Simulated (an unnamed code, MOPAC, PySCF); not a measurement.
Potential energy curve for SeH (cation, charge +1), lowest triplet found (which spin is the ground state isn't settled by this scan).

- FCI = full CI/cc-pVTZ, cores with 3d frozen (unnamed code)
- UHF/cc-pVTZ (unnamed code)
- UMP2 = unnamed code with MP2 on UHF/cc-pVTZ, cores with 3d frozen
- UCCSD = unnamed code with CCSD on UHF/cc-pVTZ, cores with 3d frozen
- UCCSD(T) = CCSD(T) on UHF/cc-pVTZ, cores with 3d frozen (unnamed code)
- CASSCF(6,5)/cc-pVTZ (unnamed code)
- MRCISD+Q = unnamed code with FIC MRCISD+Q on CASSCF(6,5)/cc-pVTZ, cores with 3d frozen
- NEVPT2 = SC NEVPT2 on CASSCF(6,5)/cc-pVTZ, cores with 3d frozen (unnamed code)
- NEVPT4(SD) = FIC NEVPT4(SD) on CASSCF(6,5)/cc-pVTZ, cores with 3d frozen run with the unnamed code
- UCCSDT = CCSDT on UHF/cc-pVTZ, cores with 3d frozen (unnamed code)
- UCCSDT(Q) = CCSDT(Q) on UHF/cc-pVTZ, cores with 3d frozen run with the unnamed code
- UKS-B3LYP = unnamed code with unrestricted B3LYP/cc-pVTZ
- UKS-PBE = unrestricted PBE/cc-pVTZ in the unnamed code
- PM6, unrestricted, heats of formation (MOPAC)
- UKS-B3LYP/6-31G* = unrestricted B3LYP/6-31G*, spherical d (PySCF 2.14.0)
- UKS-B3LYP/LANL2DZ = unrestricted B3LYP/LANL2DZ, with its core potentials past Ne in PySCF
- UHF/3-21G = unrestricted Hartree-Fock/3-21G (PySCF 2.14.0)

Minimum and curvature come from a quartic fit to the scan points round the minimum, the wavenumber from the most abundant isotopes. The energy at the longest distance isn't given for restricted levels, nor where a curve turns over.

```
method             R at the minimum / Å  force constant / mdyn Å⁻¹  E(5.14 Å) − E(min) / kJ/mol  harmonic wavenumber / cm⁻¹
-----------------  --------------------  -------------------------  ---------------------------  --------------------------
FCI                               1.492                       3.14                        300.3                        2320
UHF                               1.472                       3.61                        212.1                        2480
UMP2                              1.482                       3.38                        279.2                        2400
UCCSD                             1.489                       3.21                        295.8                        2340
UCCSD(T)                          1.492                       3.16                        298.3                        2320
CASSCF(6,5)                       1.499                       2.99                        256.5                        2260
MRCISD+Q                          1.491                       3.16                        299.2                        2320
NEVPT2                            1.495                       3.07                        285.1                        2290
NEVPT4(SD)                        1.492                       3.14                        296.7                        2320
UCCSDT                            1.492                       3.15                        298.7                        2320
UCCSDT(Q)                         1.492                       3.15                        298.7                        2320
UKS-B3LYP                         1.495                       3.10                        310.9                        2300
UKS-PBE                           1.506                       2.98                            —                        2250
PM6                               1.478                       3.36                        308.1                        2390
UKS-B3LYP/6-31G*                  1.500                       3.22                        359.2                        2340
UKS-B3LYP/LANL2DZ                 1.520                       2.79                        267.3                        2180
UHF/3-21G                         1.487                       2.79                        142.1                        2180
```

A dash means that the run gave no value there, or that the column was ended at a point which the program doubted or which failed a test of continuity chosen for this set; such a test can also cut sound points.

The unrestricted determinant behind UHF, UMP2, UCCSD, UCCSD(T), UCCSDT, UCCSDT(Q) is spin-contaminated at 1.92 to 5.14 Å (<S²> up to 3.0, against 2.00 for a pure triplet). The unrestricted determinant behind UKS-B3LYP, UKS-PBE, UKS-B3LYP/6-31G*, UKS-B3LYP/LANL2DZ is spin-contaminated at 2.22 to 5.14 Å (<S²> up to 2.8, against 2.00 for a pure triplet). The unrestricted determinant behind UHF/3-21G is spin-contaminated at 1.79 to 5.14 Å (<S²> up to 3.0, against 2.00 for a pure triplet).
